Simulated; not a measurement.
The crystal is Ge5F2 (fluorine-terminated (110) film, 5 layers).

The cell holds 14 atoms: 10 Ge and 4 F. Cell: a = 4.001 Å, b = 5.658 Å, c = 44.800 Å, α = 90.0°, β = 90.0°, γ = 90.0°. It derives from Ge. Vacuum lies along c.

```xyz
14
Lattice="4.0008 0.0000 0.0000 0.0000 5.6580 0.0000 0.0000 0.0000 44.8000" Properties=species:S:1:pos:R:3
Ge    0.0000    0.0197   18.4028
Ge    0.0000    4.2436   20.3995
Ge    2.0004    2.8289   20.3995
Ge    2.0004    1.3948   18.4028
Ge    0.0000    0.0013   22.4000
Ge    0.0000    4.2436   24.4005
Ge    2.0004    2.8289   24.4005
Ge    2.0004    1.4132   22.4000
Ge    0.0000    0.0197   26.3972
Ge    2.0004    1.3948   26.3972
F     0.0000    4.6311   17.0083
F     2.0004    2.4414   17.0083
F     0.0000    4.6311   27.7917
F     2.0004    2.4414   27.7917
```

The structure was relaxed with PBEsol (ions only). The runs that relaxed it are not among those shown.

Gaps computed with an electronic-structure code without a self-energy: PBEsol 0.55 eV.

What gap should G0W0 on PBEsol give (4×4×1 mesh, 1495 empty bands, screening to 75 eV, PAW set soft_1 files)?

About 1.14 eV: on its mesh the run moves the gap from 0.56 eV by +0.58 eV. A band edge moves to another state on the way. Bands and cutoff are finite, so the gap is not at the basis limit. The miss can reach some tenths of an eV and take either sign; the mesh is an error of its own. In a film the band edges may be surface states, so its gap need not approach the bulk's. At these cutoffs the gaps of films stand short of the band limit, often by tenths of an eV, while the trend with thickness is less touched. In a film the band edges may be surface states, so its gap need not approach the bulk's. At these cutoffs the gaps of films stand short of the band limit, often by tenths of an eV, while the trend with thickness is less touched. The mesh in the plane is coarse for a sheet; gap and any exciton binding can still move on denser ones. The many-body steps are scalar-relativistic: spin-orbit coupling is not in them.

Measured cost of this study's runs, whether or not they are used above (PBEsol, Ge5F2, 14 atoms, cutoff 420 eV), all on 1 × NVIDIA H100 80GB HBM3 (shared by up to 6 runs) with 3 threads of AMD EPYC 7R13 (Zen 3), shared host:

| run | k-mesh | empty bands | screening cutoff | frequencies | wall time |
| --- | --- | --- | --- | --- | --- |
| SCF and bands | 6×4×1 | – | – | – | 12 s |
| G0W0 | 4×4×1 | 1495 | 75 eV | contour deformation | 3 min |

[Paths, hosts, dates, memory and timing lines, banners, echoed tables and standing remarks are left out of the program output.]

[Logs are printed without paths, hosts, clocks, repeated set-up lines and the standing remarks that a program may print on its own settings, such as how far it seeks lower states.]

[Runs of the session that timed out or met a known fault of the program may be left out.]

[Cells called generated may have been cut or substituted from an entry of the Crystallography Open Database or the Materials Project.]

[Hosts, paths, dates, database ids (printed as entryN), source tags and the programs' standing remarks are cut or masked in the printed files.]
